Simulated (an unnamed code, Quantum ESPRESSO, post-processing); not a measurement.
# 2H-TaOS, 1 layer: response to a perpendicular field, part 2 of 2

Aim: how 2H-TaOS, 1 layer screens a field along its normal, and what the field does to its bands.

Quantum ESPRESSO 7.5; plane-wave DFT, PBE, PseudoDojo norm-conserving pseudopotentials; geometry and cross-check by the unnamed code with PAW datasets.

So far. Step 13 (Band structure: field 0.4 V/Å): Upper empty bands that drop with the field can be states of the vacuum, held by the sawtooth; they depend on the cell's width. Step 14 (Density by pp.x): The density integrates to 25.000 electrons, as the 25 of the input ask.

**16. Charge moved by a field of 0.2 V/Å**

Read from the output:

```
largest charge moved across a plane : 0.001130 e/Å²
dipole step                         : -0.8465 eV
```

Table of planar mean by z:

```
z (Å)  planar mean (e/Å³)
  3.0              3.0e-8
  3.5              1.1e-7
  4.0              3.7e-7
  4.5              1.3e-6
  5.0              4.6e-6
  5.5              1.5e-5
  6.0              4.8e-5
  6.5              1.4e-4
  7.0              3.6e-4
  7.5              6.8e-4
  8.0              5.9e-4
  8.5              2.2e-4
  9.0              2.3e-4
  9.5             -2.2e-4
 10.0             -1.1e-4
 10.5              1.4e-4
 11.0             -2.9e-4
 11.5             -3.0e-4
 12.0             -7.5e-4
 12.5             -4.6e-4
 13.0             -1.7e-4
 13.5             -5.4e-5
 14.0             -1.5e-5
 14.5             -3.9e-6
 15.0             -9.9e-7
 15.5             -2.5e-7
 16.0             -6.2e-8
```

Table of running integral, electrons below z by z:

```
z (Å)  running integral, electrons below z (e/Å²)
  3.5                                      4.7e-8
  4.0                                      1.7e-7
  4.5                                      5.9e-7
  5.0                                      2.1e-6
  5.5                                      7.1e-6
  6.0                                      2.3e-5
  6.5                                      7.0e-5
  7.0                                      2.0e-4
  7.5                                      4.7e-4
  8.0                                      8.2e-4
  8.5                                      9.8e-4
  9.0                                     0.00111
  9.5                                     0.00109
 10.0                                      9.7e-4
 10.5                                     0.00103
 11.0                                      9.9e-4
 11.5                                      8.0e-4
 12.0                                      5.1e-4
 12.5                                      2.0e-4
 13.0                                      6.4e-5
 13.5                                      1.9e-5
 14.0                                      4.9e-6
 14.5                                      1.3e-6
 15.0                                      3.1e-7
 15.5                                      7.8e-8
```

**17. Polarisability from the dipole between 0 and 0.1 V/A**

This step gave:

```
change of slope in the vacuum : 0.10000 eV/Å
polarisability a cell         : 2.899 Å³
sheet polarisability 4πα/A    : 4.236 Å
```

Change of the potential energy, second field less first against z:

z (Å), change of the potential energy, second field less first (eV) and a bar from the least value:
```
      0.0     -0.372 #######
      0.5     -0.718 
      1.0     -0.668 #
      1.5     -0.618 ##
      2.0     -0.568 ###
      2.5     -0.518 ####
      3.0     -0.468 #####
      3.5     -0.418 ######
      4.0     -0.368 #######
      4.5     -0.318 ########
      5.0     -0.268 #########
      5.5     -0.218 ###########
      6.0     -0.168 ############
      6.5     -0.120 #############
      7.0     -0.075 ##############
      7.5     -0.038 ##############
      8.0     -0.016 ###############
      8.5     -0.007 ###############
      9.0     -0.004 ###############
      9.5     -0.005 ###############
     10.0     -0.001 ###############
     10.5      0.004 ###############
     11.0      0.007 ###############
     11.5      0.016 ###############
     12.0      0.034 ################
     12.5      0.068 #################
     13.0      0.111 #################
     13.5      0.160 ##################
     14.0      0.209 ###################
     14.5      0.259 #####################
     15.0      0.309 ######################
     15.5      0.359 #######################
     16.0      0.409 ########################
     16.5      0.459 #########################
     17.0      0.509 ##########################
     17.5      0.559 ###########################
     18.0      0.609 ############################
     18.5      0.659 #############################
     19.0      0.709 ##############################
     19.5      0.681 #############################
```

**18. Dipole against field**

Dipole along the normal, dipole moment against applied field:

```
applied field (V/Å)  dipole along the normal, dipole moment (e·Å)
              0.000                                      -0.00818
              0.100                                        0.0120
              0.200                                        0.0321
              0.400                                        0.0725
```

**19. Cross-check with the unnamed code: field 0.1 V/Å**

A second code with its own PAW datasets, on the same atoms.

Level of this step: plane-wave DFT, PBE, unnamed-code PAW (unnamed code).

input.yaml

```yaml
crystal:
  lattice:
    - [3.1514394359, 0.0, 0.0]
    - [-1.575719718, 2.72922661, 0.0]
    - [0.0, 0.0, 20.0681768082]
  atoms:
    - { symbol: S, position: [0.3333333333, 0.6666666667, 0.4320881012] }
    - { symbol: Ta, position: [0.0, 0.0, 0.5147957254] }
    - { symbol: O, position: [0.3333333333, 0.6666666667, 0.5683493819] }
kpoints:
  mp_grid: { grid: [12, 12, 1] }
hamiltonian:
  xc: pbe
scf:
  occupations: { method: fermi_dirac, width: 0.054 }
  convergence: { dr2_threshold: 1.0e-09 }
efield:
  axis: 3
  dipole_correction: true
  ramp_position: 0.97
  ramp_width: 0.04
  amplitude: 0.1
output:
  write_potential: true
  write_density: true
  volumetric_format: npy
```

On the command line:

```bash
$ dft run input.yaml --threads 4 --pin off --max-ram 8192MiB --backend cpu --events-out ev --progress --plain --runs-dir out
```

It took 2.1 s on 4 threads of Arm Neoverse V2, shared host; peak memory 0.41 GiB; 7.8 s of CPU time.

Read from the output:

```
free energy             : -11404.1534 eV
energy at zero smearing : -11404.1366 eV
smearing term TS        : 0.03356 eV
Fermi energy            : -1.382 eV
dipole along the normal : 0.01336 e·Å
```

At 0.1 V/Å the unnamed code's dipole is 0.0134 e Å against 0.0120 from pw.x.

**20. Cross-check with the unnamed code: field -0.1 V/Å**

input.yaml, as its differences from the input of step 19:

```diff
@@ -21,3 +21,3 @@
   ramp_width: 0.04
-  amplitude: 0.1
+  amplitude: -0.1
 output:
```

It took 2.2 s on 4 threads; peak memory 0.41 GiB; 7.9 s of CPU time.

Numbers from this step:

```
free energy             : -11404.1547 eV
energy at zero smearing : -11404.1381 eV
smearing term TS        : 0.03332 eV
Fermi energy            : -1.384 eV
dipole along the normal : -0.02693 e·Å
```

**21. Dipole against field, the unnamed code**

Table of dipole along the normal, dipole moment by applied field:

```
applied field (V/Å)  dipole along the normal, dipole moment (e·Å)
            -0.1000                                       -0.0269
             0.0000                                      -0.00692
             0.1000                                        0.0134
```

**22. Self-consistent run, with mixing_beta = 0.2 and electron_maxstep = 60**

A sensitivity test on the input.

Level of this step: plane-wave DFT, PBE, PseudoDojo norm-conserving pseudopotentials (Quantum ESPRESSO 7.5).

f1.w0.in

```
&control
  prefix = 'f1.w0'
  outdir = './out'
  pseudo_dir = './pseudo'
  calculation = 'scf'
  tprnfor = .true.
  tefield = .true.
  dipfield = .true.
/
&system
  ibrav = 0
  nat = 3
  ntyp = 3
  ecutwfc = 72
  ecutrho = 288
  occupations = 'smearing'
  smearing = 'fd'
  degauss = 0.004
  edir = 3
  emaxpos = 0.97
  eopreg = 0.04
  eamp = 0.00194469
/
&electrons
  conv_thr = 1e-09
  mixing_beta = 0.2
  electron_maxstep = 60
  mixing_mode = 'plain'
/
ATOMIC_SPECIES
  S   32.0600  S.dojo-sr-pbe-0.4.1-standard.upf
  Ta  180.9479  Ta.dojo-sr-pbe-0.4.1-standard.upf
  O   15.9990  O.dojo-sr-pbe-0.4.1-standard.upf
CELL_PARAMETERS angstrom
  3.15143943594393 0.00000000000000 -0.00000000000000
  -1.57571971797196 2.72922661001554 -0.00000000000000
  -0.00000000000000 -0.00000000000000 20.06817680820000
ATOMIC_POSITIONS crystal
  S   0.333333333333 0.666666666667 0.432088101186
  Ta  -0.000000000000 -0.000000000000 0.514795725410
  O   0.333333333333 0.666666666667 0.568349381903
K_POINTS automatic
  12 12 1 0 0 0
```

On the command line:

```bash
$ OMP_NUM_THREADS=1 mpirun -n 4 pw.x -nk 4 -in f1.w0.in > f1.w0.out
```

Beside the run it was changed from:

```
                     quantity   this run  unchanged run  difference
dipole along the normal (e·Å)    0.01195        0.01195           0
             free energy (eV)  -2524.593      -2524.593           0
               SCF iterations         16              9
```

The free energy moves by +0 meV an atom.

This run starts from superposed atoms, the unchanged one from a saved density, so their iteration counts don't compare.

The physical values in this table stay within 0.05 %.

**23. By hand**

α = Δp/E = (0.01195 − (-0.00818)) e Å / 0.1 V/Å = 0.2013 e Å²/V; times e/(4πε₀) = 14.40 V Å this is 2.899 Å³. With A = 8.601 Å², 4πα/A = 4.236 Å.

**24. What came out**

```yaml
polarisability_along_the_normal_a_cell: 2.90 Å³
sheet_polarisability_4pi_alpha_a: 4.24 Å
dipole_without_a_field: -0.0082 e·Å
```

**Reading.** The sheet answers a field with a polarisability of 2.90 Å³ a cell, or 4πα/A = 4.24 Å (PBE, PseudoDojo norm-conserving). In pw.x the dipole follows the field linearly over the range tried. A perfect conductor 4.24 Å thick would screen alike; the outer atoms lie 2.73 Å apart. At 0.1 V/Å the sheet takes 0.424 eV off the potential drop. Quantum ESPRESSO and the unnamed code give 2.899 and 2.901 Å³ for the polarisability (pw.x from 0 and 0.1 V/Å, the unnamed code from ±0.1 V/Å), which agree. The ions stay at their zero-field places, so this is the electrons' response alone. Without a field the sheet has no gap. Spin-orbit coupling is left out; depending on the atoms that carry the levels of interest, it can split and shift them by tenths of an eV to an eV or more. The runs have no spin polarisation although the electron count is odd.

[Logs are printed without paths, hosts, clocks, repeated set-up lines and the standing remarks that a program may print on its own settings, such as how far it seeks lower states.]

[Hosts, paths, dates, database ids (printed as entryN), source tags and the programs' standing remarks are cut or masked in the printed files.]

[Maps of the electrostatic potential energy from the unnamed code leave out the sawtooth potential of an applied field or a dipole correction, so their vacuum need not be flat; planar profiles and work functions include it.]
